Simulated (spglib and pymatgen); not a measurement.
Ti3AlC2 in P6₃/mmc

Space group P6₃/mmc (No. 194); a = b = 3.072 Å, c = 18.624 Å, α = β = 90.00°, γ = 120.00°

```json
[
 {"atom": "Ti", "site": "4f", "symmetry": "3m.", "x": "0.6667", "y": "0.3333", "z": "0.1274"},
 {"atom": "Ti", "site": "2a", "symmetry": "-3m.", "x": "0.0000", "y": "0.0000", "z": "0.0000"},
 {"atom": "Al", "site": "2b", "symmetry": "-6m2", "x": "0.0000", "y": "0.0000", "z": "0.2500"},
 {"atom": "C", "site": "4f", "symmetry": "3m.", "x": "0.3333", "y": "0.6667", "z": "0.0695"}
]
```

All Ti atoms are moved by 0.15 Å along [111], the rest is kept.

### Question
What space group results, and how do the sites split?

### Answer
Monoclinic, point group m (order 2, from 24), Pearson symbol mS24. (No energy is implied.) Sites in one of the equivalent settings:

Space group Cc (No. 9); a = 3.072 Å, b = 5.320 Å, c = 18.624 Å, α = β = γ = 90.00°

| atom | site | symmetry | x | y | z |
|---|---|---|---|---|---|
| Ti | 4a | 1 | 0.0079 | 0.3333 | 0.3805 |
| Ti | 4a | 1 | 0.0079 | 0.3333 | 0.1353 |
| Ti | 4a | 1 | 0.0079 | 0.0000 | 0.0079 |
| Al | 4a | 1 | 0.0000 | 0.0000 | 0.2500 |
| C | 4a | 1 | 0.0000 | 0.6667 | 0.4305 |
| C | 4a | 1 | 0.0000 | 0.6667 | 0.0695 |

Structure: Materials Project mp-3747, relaxed with DFT. By spglib and pymatgen, symprec 0.01 Å.
